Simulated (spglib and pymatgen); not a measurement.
**YbGaPd in Pnma**

Space group Pnma (No. 62); a = 7.1441 Å, b = 4.3088 Å, c = 7.7850 Å, α = β = γ = 90.00°

| atom | site | symmetry | x | y | z |
|---|---|---|---|---|---|
| Yb | 4c | .m. | 0.0189 | 0.7500 | 0.3121 |
| Ga | 4c | .m. | 0.3382 | 0.2500 | 0.4274 |
| Pd | 4c | .m. | 0.2125 | 0.2500 | 0.1089 |

In the conventional cell, repeated periodically, the Ga atom at (0.3382, 0.2500, 0.4274) of the first cell is replaced by Sc; no atom relaxes.

**Question.** Give the symmetry of the changed crystal and its independent sites.

**Answer.** Monoclinic, point group m (order 2, from 8), Pearson symbol mP12. Sites in one of the equivalent settings:

Space group Pm (No. 6); a = 7.144 Å, b = 4.309 Å, c = 7.785 Å, α = β = γ = 90.00°

```
atom  site  symmetry       x       y       z
----  ----  --------  ------  ------  ------
Yb      1a         m  0.9811  0.0000  0.6879
Yb      1b         m  0.0189  0.5000  0.3121
Yb      1b         m  0.5189  0.5000  0.1879
Yb      1a         m  0.4811  0.0000  0.8121
Sc      1a         m  0.3382  0.0000  0.4274
Ga      1b         m  0.6618  0.5000  0.5726
Ga      1b         m  0.1618  0.5000  0.9274
Ga      1a         m  0.8382  0.0000  0.0726
Pd      1a         m  0.2125  0.0000  0.1089
Pd      1b         m  0.7875  0.5000  0.8911
Pd      1b         m  0.2875  0.5000  0.6089
Pd      1a         m  0.7125  0.0000  0.3911
```

Structure: Materials Project mp-1102228, relaxed with DFT. (spglib and pymatgen; tolerance 0.01 Å.)
